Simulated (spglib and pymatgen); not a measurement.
# Al$_{5}$W: a form to analyse

```cif
data_Al10W2
_chemical_formula_sum 'Al10 W2'
_space_group_name_H-M_alt 'P6322'
_space_group_IT_number 182
_space_group_name_Hall 'P 6c 2c'
_cell_length_a 4.86371
_cell_length_b 4.86371
_cell_length_c 8.83217
_cell_angle_alpha 90.000
_cell_angle_beta 90.000
_cell_angle_gamma 120.000
loop_
_atom_site_label
_atom_site_type_symbol
_atom_site_symmetry_multiplicity
_atom_site_Wyckoff_symbol
_atom_site_fract_x
_atom_site_fract_y
_atom_site_fract_z
_atom_site_occupancy
Al1 Al 2 b 0.00000 0.00000 0.25000 1
Al2 Al 2 d 0.66667 0.33333 0.25000 1
Al3 Al 6 g 0.00000 0.66251 0.00000 1
W1 W 2 c 0.33333 0.66667 0.25000 1
```

Question: List the strongest reflections for Cu Kα1 radiation (λ = 1.54056 Å).

Answer: Simulated powder pattern, Cu Kα1, λ = 1.54056 Å (kinematic, ideal powder, no thermal factors, no anomalous dispersion; the 30 strongest lines at most, above 1 %, up to 2θ = 90°):

```
2θ (°)  d (Å)  I/Imax (%)         hkl
------  -----  ----------  ----------
20.09   4.416          31      (0002)
21.07   4.212          22  (1 0 -1 0)
23.38   3.802         100  (1 0 -1 1)
29.28   3.048          19  (1 0 -1 2)
36.93   2.432          34  (1 1 -2 0)
37.23   2.413          32  (1 0 -1 3)
38.36   2.345         7.7  (1 1 -2 1)
40.83   2.208          22      (0004)
42.40   2.130          92  (1 1 -2 2)
42.91   2.106         3.4  (2 0 -2 0)
44.17   2.049          20  (2 0 -2 1)
46.39   1.956         6.0  (1 0 -1 4)
47.81   1.901         5.7  (2 0 -2 2)
48.51   1.875         3.8  (1 1 -2 3)
53.45   1.713          12  (2 0 -2 3)
56.22   1.635          21  (1 1 -2 4)
56.44   1.629         9.9  (1 0 -1 5)
58.90   1.567          18  (2 1 -3 1)
61.90   1.498         5.1  (2 1 -3 2)
66.54   1.404          16  (3 0 -3 0)
66.74   1.400          12  (2 1 -3 3)
69.38   1.353         5.5  (2 0 -2 5)
70.29   1.338         7.0  (3 0 -3 2)
75.42   1.259          17  (1 1 -2 6)
78.62   1.216         4.0  (2 2 -4 0)
79.18   1.209         3.9  (1 0 -1 7)
81.10   1.185          18  (3 0 -3 4)
81.29   1.183         7.3  (2 1 -3 5)
82.15   1.172          14  (2 2 -4 2)
83.38   1.158         6.9  (3 1 -4 1)
```

Coordinates from mp-30337 of the Materials Project (computed, not measured). Analysis: spglib and pymatgen, 0.01 Å.
